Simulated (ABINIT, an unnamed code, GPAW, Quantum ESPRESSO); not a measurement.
**One structure in several programs: CaH₂ (P1, 6 atoms in the cell)**

Self-consistent single point.

```
CaH2
1.0
    1.88982    -3.32855     0.00000
    1.88982     3.32855     0.00000
    0.00000     0.00000     5.34597
Ca H
2 4
Cartesian
  1.85153   2.24813   4.01289
  1.92508  -2.20588   1.38260
  1.86663  -2.19651   4.02143
  1.91199   2.12575   1.35772
  1.89566  -0.00628   2.62861
  1.88801   0.03480  -0.03833
```

Shared settings, as the unnamed code writes them: kpoints.mp_grid.grid = 5 5 3; scf.occupations.method = fixed. Potentials and cutoffs stand in the table.

```json
[
 {"code": "unnamed code", "model": "PBEsol, PAW files made with PBE", "pressure (GPa)": "-1.94", "largest force (eV/Å)": "0.435", "gap on the mesh (eV)": "0.876", "cutoff": "420 eV"},
 {"code": "ABINIT", "model": "PBEsol, norm-conserving pseudopotentials (PseudoDojo nc-sr-04 PBEsol standard)", "pressure (GPa)": "-1.92", "largest force (eV/Å)": "0.435", "gap on the mesh (eV)": "0.878", "cutoff": "36 Ha"},
 {"code": "GPAW", "model": "PBEsol, GPAW PAW datasets PBEsol (made by gpaw-setup)", "pressure (GPa)": "-1.46", "largest force (eV/Å)": "0.441", "gap on the mesh (eV)": "0.894", "cutoff": "850 eV"},
 {"code": "Quantum ESPRESSO", "model": "PBEsol, GBRV 1.5 ultrasoft (PBESOL) pseudopotentials", "pressure (GPa)": "-1.87", "largest force (eV/Å)": "0.436", "gap on the mesh (eV)": "0.879", "cutoff": "40 Ry"}
]
```

Size of the force on each atom (eV/Å): Sizes of forces hide their directions.

```csv
code,Ca1,Ca2,H3,H4,H5,H6
unnamed code,0.173,0.413,0.089,0.435,0.117,0.121
ABINIT,0.173,0.413,0.089,0.435,0.117,0.121
GPAW,0.175,0.420,0.089,0.441,0.118,0.122
Quantum ESPRESSO,0.173,0.414,0.089,0.436,0.118,0.121
```

Gaps are read on the mesh.

The spread over the programs that give each value: pressure within 0.48 GPa; largest force within 0.006 eV/Å; gap on the mesh within 0.018 eV.

The unnamed code's pressure is given at a fixed set of plane waves, as the other plane-wave codes print theirs; with its correction for the finite basis it is -1.86 GPa.

The starting cell comes from a database of computed structures (which also holds hypothetical and non-ambient phases and stackings), without a prior relaxation at this level. Its atoms were displaced at random from the sites of space group no. 63.

Keys are those of the unnamed code.
